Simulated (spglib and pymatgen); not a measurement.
## LaPrAl₆: one structure

A powder of LaPrAl₆ is hexagonal.

Simulated powder pattern, Fe Kα, λ = 1.93735 Å (kinematic, ideal powder, no thermal factors, no anomalous dispersion; the 18 strongest lines at most, above 1 %, up to 2θ = 90°):

```json
[
 {"2θ (°)": "19.42", "I/Imax (%)": "17"},
 {"2θ (°)": "31.24", "I/Imax (%)": "98"},
 {"2θ (°)": "33.97", "I/Imax (%)": "51"},
 {"2θ (°)": "39.43", "I/Imax (%)": "26"},
 {"2θ (°)": "46.81", "I/Imax (%)": "100"},
 {"2θ (°)": "49.63", "I/Imax (%)": "21"},
 {"2θ (°)": "53.00", "I/Imax (%)": "17"},
 {"2θ (°)": "59.09", "I/Imax (%)": "21"},
 {"2θ (°)": "60.79", "I/Imax (%)": "7.7"},
 {"2θ (°)": "61.51", "I/Imax (%)": "20"},
 {"2θ (°)": "65.16", "I/Imax (%)": "12"},
 {"2θ (°)": "66.43", "I/Imax (%)": "3.2"},
 {"2θ (°)": "71.50", "I/Imax (%)": "16"},
 {"2θ (°)": "75.55", "I/Imax (%)": "12"},
 {"2θ (°)": "80.07", "I/Imax (%)": "23"},
 {"2θ (°)": "81.35", "I/Imax (%)": "7.3"},
 {"2θ (°)": "82.20", "I/Imax (%)": "7.0"},
 {"2θ (°)": "89.90", "I/Imax (%)": "12"}
]
```

Assign Miller indices and find the cell.

Centring P, a = b = 6.6321 Å, c = 4.6159 Å, α = β = 90.00°, γ = 120.00°. Lines: 19.42° (1 0 -1 0), 31.24° (1 0 -1 1), 33.97° (1 1 -2 0), 39.43° (2 0 -2 0), 46.81° (2 0 -2 1), 49.63° (0002), 53.00° (2 1 -3 0), 59.09° (2 1 -3 1), 60.79° (3 0 -3 0), 61.51° (1 1 -2 2), 65.16° (2 0 -2 2), 66.43° (3 0 -3 1), 71.50° (2 2 -4 0), 75.55° (2 1 -3 2), 80.07° (3 1 -4 1), 81.35° (1 0 -1 3), 82.20° (3 0 -3 2), 89.90° (4 0 -4 1). The structure behind the pattern has space group P-6m2 (No. 187); the lines alone need not fix it.

The structure is the DFT-relaxed one (GGA, GGA+U or r2SCAN) of Materials Project entry mp-1222789. (spglib and pymatgen; tolerance 0.01 Å.)
